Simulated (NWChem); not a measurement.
C3H5BO2; SMILES C=C1CB(O)O1

```xyz
11

C     -0.2366     2.2938     0.0000
C      0.0172     0.9905     0.0000
C      1.2325     0.0904     0.0000
B      0.0642    -0.9776     0.0000
O     -0.0788    -2.3095     0.0000
O     -0.9474    -0.0216     0.0000
H      0.5870     3.0080     0.0000
H     -1.2640     2.6622     0.0000
H      1.8642     0.1604    -0.8974
H      1.8642     0.1604     0.8974
H     -1.0030    -2.5858     0.0000
```
Atoms are numbered in this order, from 1.

Results from NWChem. Pople sets run with spherical d functions. All runs use the structure optimised with PBE0/def2-SVP. Vzz is the largest principal value of the second derivative of the potential at the nucleus (NWChem prints the opposite sign); η is the asymmetry. Non-relativistic.

| level | Vzz B4 (a.u.) | η B4 | Vzz O5 (a.u.) | η O5 | Vzz O6 (a.u.) | η O6 |
|---|---|---|---|---|---|---|
| PBE0/def2-TZVP | [?] | 0.41 | 1.268 | 0.17 | [?] | 0.10 |
| PBE0/6-31G* | 0.295 | 0.43 | 1.260 | 0.23 | 1.086 | 0.04 |
| B3LYP/def2-SVP | 0.307 | 0.45 | 1.309 | 0.16 | 1.107 | 0.10 |
| B3LYP/6-31G* | 0.299 | 0.44 | 1.279 | 0.21 | 1.082 | 0.06 |

### Question
Complete the blanks.

### Answer

- PBE0/def2-TZVP, Vzz B4 (a.u.): 0.338
- PBE0/def2-TZVP, Vzz O6 (a.u.): 1.134
